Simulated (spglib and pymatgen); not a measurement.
Ho2VPO8: one structure

The cell below is in an arbitrary setting: basis, origin, orientation and order of atoms are not standard.

```cif
data_Ho2O8PV
_chemical_formula_sum 'Ho2 O8 P1 V1'
_space_group_name_H-M_alt 'P 1'
_space_group_IT_number 1
_cell_length_a 5.88435
_cell_length_b 9.39854
_cell_length_c 10.01693
_cell_angle_alpha 122.201
_cell_angle_beta 90.000
_cell_angle_gamma 142.997
loop_
_space_group_symop_operation_xyz
  'x, y, z'
loop_
_atom_site_label
_atom_site_type_symbol
_atom_site_fract_x
_atom_site_fract_y
_atom_site_fract_z
_atom_site_occupancy
Ho1 Ho 0.13112 0.45045 0.96724 1
Ho2 Ho 0.63112 0.45045 0.21724 1
O1 O 0.15974 0.30676 0.30924 1
O2 O 0.10250 0.59414 0.45293 1
O3 O 0.47050 0.96214 0.30924 1
O4 O 0.89504 0.90039 0.34920 1
O5 O 0.36720 0.00051 0.89926 1
O6 O 0.62312 0.62847 0.89926 1
O7 O 0.79174 0.93876 0.79755 1
O8 O 0.63912 0.27243 0.72124 1
P1 P 0.13112 0.45045 0.46724 1
V1 V 0.63112 0.45045 0.71724 1
```

Q: What is the symmetry of this crystal? Give space group, standard cell and sites.

A: Tetragonal, point group -42m, Pearson symbol tI24; the primitive cell holds 12 atoms. Sites, in one of the equivalent choices of origin:

Space group I-4m2 (No. 119); a = 7.083 Å, b = 7.083 Å, c = 6.178 Å, α = 90.00°, β = 90.00°, γ = 90.00°

| atom | site | symmetry | x | y | z |
|---|---|---|---|---|---|
| Ho | 2a | -4m2 | 0.0000 | 0.0000 | 0.0000 |
| Ho | 2d | -4m2 | 0.5000 | 0.0000 | 0.2500 |
| V | 2b | -4m2 | 0.0000 | 0.0000 | 0.5000 |
| P | 2c | -4m2 | 0.0000 | 0.5000 | 0.2500 |
| O | 8i | .m. | 0.0000 | 0.3277 | 0.0920 |
| O | 8i | .m. | 0.1860 | 0.0000 | 0.3180 |

The structure is the DFT-relaxed one (GGA, GGA+U or r2SCAN) of Materials Project entry mp-1223991. Analysis: spglib and pymatgen, 0.01 Å.
